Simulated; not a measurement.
## Surface energies

Each row is the mean of a relaxed slab's two faces; brackets name the reservoirs of atoms in excess. Values in J/m².

Plane-wave PAW calculations with the program, its default PAW set, cutoff 420 eV, 500 eV for r2SCAN. The structures are at rest with PBE, within the held lattices; other levels are single points on them. HSE06 runs on coarser k-point meshes, mended by the PBE difference between the two meshes. Neutral cells; Fermi-Dirac smearing of at most 0.05 eV in the solids, energies taken to zero width. The lattices are those relaxed with PBE, so at other levels the solids can be strained, which adds to the spread. Larger cells are relaxed from a start prepared with the learned potential CHGNet till forces fall under 0.03 eV/Å, which some starts already meet. A dispersion term (D3(BJ), or D4 for r2SCAN) was computed beside these levels and is taken off wherever the name lacks it. No zero-point or thermal terms. Cells are local rest points, mostly with their start's symmetry. The runs are scalar-relativistic, without spin-orbit coupling. Values are for these cell sizes. Ge(110) with 4 Cl, 20 atoms on 23 Å² (Cl2 (gas)): The state moves with the level: A is free of partly filled levels with r2SCAN but metallic or partly filled with PBE. Ge(110) with 4 Cl, 20 atoms on 23 Å² (Cl2 (gas)): The state moves with the level: A is free of partly filled levels with HSE06 but metallic or partly filled with PBE. For some rows a cell is symmetric and got no random move, so less symmetric positions weren't tried.

```csv
system,PBE,r2SCAN,HSE06,PBEsol,RPBE
"Si(110) with 4 Cl, 20 atoms on 21 Å² (Cl2 (gas))",-1.87,-2.15,-1.98,-1.97,-1.69
"SnO2(110), 18 atoms on 22 Å², ends O | O",1.02,1.36,1.26,1.18,0.85
"Si(111) with 2 F, 12 atoms on 13 Å² (F2 (gas))",-4.31,…,-4.47,-4.30,-4.24
"Si(111) with 2 Cl, 12 atoms on 13 Å² (Cl2 (gas))",-1.76,-1.96,-1.83,-1.78,-1.69
"Ge(110) with 4 Cl, 20 atoms on 23 Å² (Cl2 (gas))",-1.38,-1.60,-1.47,-1.44,-1.26
```

**Question.** What belongs in the gaps?

**Answer.** 
- Si(111) with 2 F, 12 atoms on 13 Å² (F2 (gas)), r2SCAN: -4.53
